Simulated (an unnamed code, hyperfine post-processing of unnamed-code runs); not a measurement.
# From spin density to shift: 7Li in LiFe2F5

A spin-polarised calculation (DFT, PBEsol+U, plane-wave PAW, default files (PAW set soft_2), collinear spin, scalar-relativistic; the unnamed code) with all Fe moments parallel (S = 2 each) puts a spin density ρ↑ − ρ↓ of 0.008003 e/Å³, counted along the moments, at one Li nucleus (8 Fe through links of 102° (4), 114° (2) and 146° (2)). Take g = 2, spin-only moments and Θ = 0 K (a pure Curie law); γ/2π of 7Li is 16.5483 MHz/T.

**Task.** Find the contact field, the hyperfine constant and the contact shift at 340 K and 380 K, supposing that the crystal is a paramagnet with these local moments at both.

1. A spin density ρ_s carries a moment density μB ρ_s, and the contact field is B_c = (2μ₀/3) μB ρ_s. For 1 e/Å³ that is 7.769 T, so B_c = 0.06218 T.

2. With H = A S·I summed over the ions, A = γB_c/(2πS) = 16.5483 × 0.06218 / 2 = 0.514 MHz.

3. In a field B0 the paramagnet reaches only a fraction of saturation, M/M_sat = g μB (S + 1) B0 / [3 k_B (T − Θ)]. At 340 K this is 3.9513e-03 per tesla, or 3.71 % at 9.4 T.

4. The shift is that fraction of B_c over B0, so B0 drops out: δ = 0.06218 × 3.9513e-03 × 10⁶ = 246 ppm at 340 K.

5. At 380 K it scales by (340 − Θ)/(380 − Θ) = 0.895, to 220 ppm.

6. The sign says that the spin at the nucleus is parallel to the Fe moments, as where half-filled orbitals delocalise onto the site. Over this level and the 1 other of the session's ladder with the same moment and an open gap (any hybrids aside), the field runs from 0.0555 to 0.0622 T. Orbital and pseudocontact parts are not included.

Measured cost of this study's runs, whether or not they are used above (unnamed code, LiFe2F5, 16 atoms), all on 4 threads of Intel Xeon Platinum 8375C at 2.90GHz (Ice Lake), shared host:

| run | level | k-mesh | cutoff | runs | wall time |
| --- | --- | --- | --- | --- | --- |
| relaxation of atoms and fields at the nuclei | PBEsol+U, spin-polarised | 6×6×2 | 420 eV | 1 | 55 s |
| SCF and fields at the nuclei | PBEsol+U, spin-polarised | 7×7×3 | 420 eV | 3 | 31 to 87 s each |
| SCF and fields at the nuclei | PBEsol, spin-polarised | 7×7×3 | 420 eV | 1 | 26 s |
| SCF and fields at the nuclei (altered settings) | PBEsol+U, spin-polarised | 7×7×3 | 420 eV | 1 | 2.1 min |
| SCF and fields at the nuclei (altered settings) | PBEsol+U, spin-polarised | 7×7×3 | 200 eV | 1 | 9.9 s |

[Hosts, paths, dates, database ids (printed as entryN), source tags and the programs' standing remarks are cut or masked in the printed files.]
